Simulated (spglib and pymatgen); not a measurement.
Sc₂Ge₂O₇: cubic, a = 9.6238 Å, b = 9.6238 Å, c = 9.6238 Å, α = 90.00°, β = 90.00°, γ = 90.00°.

Q: Compute d for (-2 1 3) and (233) and their interplanar angle.

A: d(-2 1 3) = 2.572 Å, d(233) = 2.052 Å, angle between normals 62.9°; both lie in the zone [-3 6 -4].

Q: Compute d for (-2 2 1) and (1 -1 1) and their interplanar angle.

A: d(-2 2 1) = 3.208 Å, d(1 -1 1) = 5.556 Å, angle between normals 125.3°; both lie in the zone [110].

Q: Compute d for (322) and (2 1 -1) and their interplanar angle.

A: d(322) = 2.334 Å, d(2 1 -1) = 3.929 Å, angle between normals 53.6°; both lie in the zone [-4 7 -1].

The structure is the DFT-relaxed one (GGA, GGA+U or r2SCAN) of Materials Project entry mp-757450. Worked out with spglib and pymatgen to 0.01 Å.
